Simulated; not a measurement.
An input for the program (LiMgBN2 (I-4m2)):

```yaml
crystal:
  lattice:
    - [-1.909656, 1.909656, 4.443522]
    - [1.909656, -1.909656, 4.443522]
    - [1.909656, 1.909656, -4.443522]
  atoms:
    - { symbol: Li, position: [0.25, 0.75, 0.5] }
    - { symbol: Mg, position: [0.75, 0.25, 0.5] }
    - { symbol: B, position: [0.5, 0.5, 0.0] }
    - { symbol: "N", position: [0.6512635, 0.6512635, 0.0] }
    - { symbol: "N", position: [0.3487365, 0.3487365, 0.0] }
kpoints:
  mp_grid: { grid: [6, 6, 6] }
hamiltonian:
  xc: pbe
  pseudopotentials: { kind: paw, paw: { folder: soft_1 } }
scf:
  occupations: { method: fixed }
gw:
  n_empty_bands: 44
  ecut_chi: 110
  qp_bands: [v1, c1]
  qp_kpoints: []
  bse:
    transition_bands: [v2, c2]
    qp_source: scissors
    spin: singlet
    broadening: 0.1
    e_max: 8
    de: 0.05
    n_excitons: 8
    scissors: 1.786
```

```sh
dft run input.yaml --threads 3 --pin off --max-ram 92160MiB --backend cuda --events-out ev --progress --plain --runs-dir out --devices 1 --max-vram 13GiB
```

How long will it take on 1 × NVIDIA H100 80GB HBM3 (shared by 6 runs) with 3 threads of AMD EPYC 7R13 (Zen 3), shared host, and how much memory?

It took 20 s; on shared hardware allow 10 s to 41 s. Peak host memory was 1.2 GiB. The sizes that set the cost: 1283 plane waves a state, 30 irreducible k points, 57 bands summed, 179 plane waves in the screening, 864 rows in the electron-hole matrix and 8 SCF cycles.

The kernel grows as the square of the matrix size, and full diagonalisation as its cube.

[Paths, hosts, dates, memory and timing lines, banners, echoed tables and standing remarks are left out of the program output.]

[Logs are printed without paths, hosts, clocks, repeated set-up lines and the standing remarks that a program may print on its own settings, such as how far it seeks lower states.]

[Runs of the session that timed out or met a known fault of the program may be left out.]

[Cells called generated may have been cut or substituted from an entry of the Crystallography Open Database or the Materials Project.]

[Hosts, paths, dates, database ids (printed as entryN), source tags and the programs' standing remarks are cut or masked in the printed files.]
